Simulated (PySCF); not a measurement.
C₂H₈AsBO₂ (SMILES COB([AsH2])OC), singlet, geometry from GFN2-xTB; DF-PBE/pcseg-2 in PySCF.

Input for PySCF:
```python
from pyscf import gto, scf, dft

mol = gto.M(
    atom='''
B    -0.15491494   -0.49621774   -0.12719207
As    0.70947053    1.23345239    0.53867708
H     1.16408320    0.59683964    1.80930434
H    -0.53998754    1.71510098    1.23832360
O    -1.19175012   -0.63828419   -0.98481870
C    -1.90169424    0.42495996   -1.55511769
H    -1.44037775    1.39386121   -1.31951074
H    -1.92188673    0.29160235   -2.63929984
H    -2.92760400    0.41728181   -1.17675985
O     0.45800592   -1.60634034    0.33744579
C     0.06625527   -2.91279213   -0.02984086
H     0.18142224   -3.05507846   -1.10666732
H     0.70755374   -3.61151833    0.50714705
H    -0.97856882   -3.08694038    0.23581419
''',
    basis='pcseg-2',
    verbose=4,
    max_memory=1800,
)

mf = dft.RKS(mol)
mf.xc = 'pbe'
mf = mf.density_fit(auxbasis='def2-universal-jkfit')
mf.kernel()
```

Task: Write the output that PySCF gives for this input, abridged.

Result: 
```
PySCF version 2.14.0

[INPUT] verbose = 4
[INPUT] num. atoms = 14
[INPUT] num. electrons = 74
[INPUT] charge = 0
[INPUT] spin (= nelec alpha-beta = 2S) = 0
[INPUT] symmetry False subgroup None
[INPUT] Mole.unit = angstrom
[INPUT] Symbol           X                Y                Z      unit          X                Y                Z       unit  Magmom
[...]
nuclear repulsion = 418.291702168343
number of shells = 48
number of NR pGTOs = 482
number of NR cGTOs = 305
basis = pcseg-2
ecp = {}

******** <class 'pyscf.df.df_jk.DFRKS'> ********
method = DFRKS
initial guess = minao
damping factor = 0
level_shift factor = 0
DIIS = <class 'pyscf.scf.diis.CDIIS'>
diis_start_cycle = 1
diis_space = 8
diis_damp = 0
SCF conv_tol = 1e-09
SCF conv_tol_grad = None
SCF max_cycles = 50
direct_scf = False
XC library pyscf.dft.libxc version 7.1.2
    S. Lehtola, C. Steigemann, M. J. T. Oliveira, and M. A. L. Marques,  SoftwareX 7, 1–5 (2018)
XC functionals = pbe
    J. P. Perdew, K. Burke, and M. Ernzerhof,  Phys. Rev. Lett. 77, 3865 (1996)
    J. P. Perdew, K. Burke, and M. Ernzerhof,  Phys. Rev. Lett. 78, 1396 (1997)
    J. P. Perdew, K. Burke, and M. Ernzerhof,  Phys. Rev. Lett. 77, 3865 (1996)
    J. P. Perdew, K. Burke, and M. Ernzerhof,  Phys. Rev. Lett. 78, 1396 (1997)
radial grids:
    Treutler-Ahlrichs [JCP 102, 346 (1995); DOI:10.1063/1.469408] (M4) radial grids

becke partition: Becke, JCP 88, 2547 (1988); DOI:10.1063/1.454033
pruning grids: <function nwchem_prune>
grids dens level: 3
symmetrized grids: False
atomic radii adjust function: <function treutler_atomic_radii_adjust>
small_rho_cutoff = 0
Set gradient conv threshold to 3.16228e-05
Initial guess from minao.
tot grids = 169336
init E= -2491.46054586186
[...]
cycle= 1 E= -2491.61081659351  delta_E= -0.15  |g|= 0.993  |ddm|=  2.8
[...]
cycle= 2 E= -2491.02626515647  delta_E= 0.585  |g|= 1.96  |ddm|= 2.26
[...]
cycle= 3 E= -2491.76207333744  delta_E= -0.736  |g|= 0.258  |ddm|= 1.86
[...]
cycle= 4 E= -2491.77431453226  delta_E= -0.0122  |g|= 0.0563  |ddm|= 0.196
[...]
cycle= 5 E= -2491.77453174636  delta_E= -0.000217  |g|= 0.0469  |ddm|= 0.0636
[...]
cycle= 6 E= -2491.77496507674  delta_E= -0.000433  |g|= 0.0142  |ddm|= 0.0339
[...]
cycle= 7 E= -2491.77500409404  delta_E= -3.9e-05  |g|= 0.00193  |ddm|= 0.00854
[...]
cycle= 8 E= -2491.77500483847  delta_E= -7.44e-07  |g|= 0.000348  |ddm|= 0.00157
[...]
cycle= 9 E= -2491.77500487132  delta_E= -3.28e-08  |g|= 0.000103  |ddm|= 0.000453
[...]
cycle= 10 E= -2491.7750048744  delta_E= -3.09e-09  |g|= 3.24e-05  |ddm|= 0.000148
[...]
cycle= 11 E= -2491.77500487473  delta_E= -3.28e-10  |g|= 7.11e-06  |ddm|= 3.93e-05
[...]
Extra cycle  E= -2491.77500487473  delta_E= 1.36e-12  |g|= 8.58e-06  |ddm|= 1.39e-05
converged SCF energy = -2491.77500487473
```
